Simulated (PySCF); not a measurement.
PySCF input (M06-2X/6-31G* with LANL2DZ past Ar (5d)):

```python
from pyscf import gto, dft

mol = gto.M(
    atom='''
    Cl   -0.54221995   -1.76617131    0.01326095
    Ge    0.51640954    0.00111244   -0.00070279
    Cl   -0.54985823    1.76381879   -0.01177471
    H     2.04022379    0.00439500   -0.00277659
    ''',
    basis={'default': '6-31g*', 'Ge': 'lanl2dz'},
    ecp={'Ge': 'lanl2dz'},
    charge=1,
    spin=0,
    verbose=4,
)

mf = dft.RKS(mol, xc='m062x')
mf.grids.level = 4
mf.conv_tol = 1e-9
mf.max_cycle = 100
mf.max_memory = 1500
mf.kernel()
if not mf.converged:
    mf = mf.newton()
    mf.kernel(mf.make_rdm1())
mf.dip_moment()
```

Question: Predict the final energy.

Answer: -924.37386 Eh.
